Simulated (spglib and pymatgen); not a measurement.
**Y$_{2}$Mn$_{3}$Si$_{5}$ in P4/mnc**

Space group P4/mnc (No. 128); a = 10.6332 Å, b = 10.6332 Å, c = 5.4787 Å, α = 90.00°, β = 90.00°, γ = 90.00°

```csv
atom,site,symmetry,x,y,z
Y,8h,m..,0.2380,0.0752,0.0000
Mn,8h,m..,0.3600,0.3818,0.0000
Mn,4d,2.22,0.0000,0.5000,0.2500
Si,8g,..2,0.1753,0.3247,0.2500
Si,4e,4..,0.0000,0.0000,0.2415
Si,8h,m..,0.4785,0.1844,0.0000
```

**Question.** Decompose the zone-centre vibrations into irreducible representations and say which are IR or Raman active.

**Answer.** Point group 4/mmm, 40 atoms in the primitive cell, 120 modes. Γ = 8A1g + 10A2g + 9B1g + 7B2g + 13Eg + 5A1u + 7A2u + 6B1u + 4B2u + 19Eu. Acoustic: A2u + Eu. IR active: 6A2u + 18Eu. Raman active: 8A1g + 9B1g + 7B2g + 13Eg. Silent: 10A2g + 5A1u + 6B1u + 4B2u. (Labels as in phonopy's character tables, standard setting.)

**Question.** Can this crystal be polar, piezoelectric or chiral, and how many independent tensor components has it?

**Answer.** 
| Item | Result |
|---|---|
| Point group | 4/mmm |
| Centre of inversion | yes |
| Chiral (Sohncke) group | no |
| Spontaneous polarisation | forbidden |
| Dielectric tensor | 2 independent; non-zero ε11, ε22, ε33 |
| Piezoelectric tensor | all zero |
| Elastic tensor | 6 independent; non-zero C11, C12, C13, C22, C23, C33, C44, C55, C66 |

(Cartesian frame: a along x, b in the xy plane; Voigt indices.)

Coordinates from mp-1198388 of the Materials Project (computed, not measured). (spglib and pymatgen; tolerance 0.01 Å.)
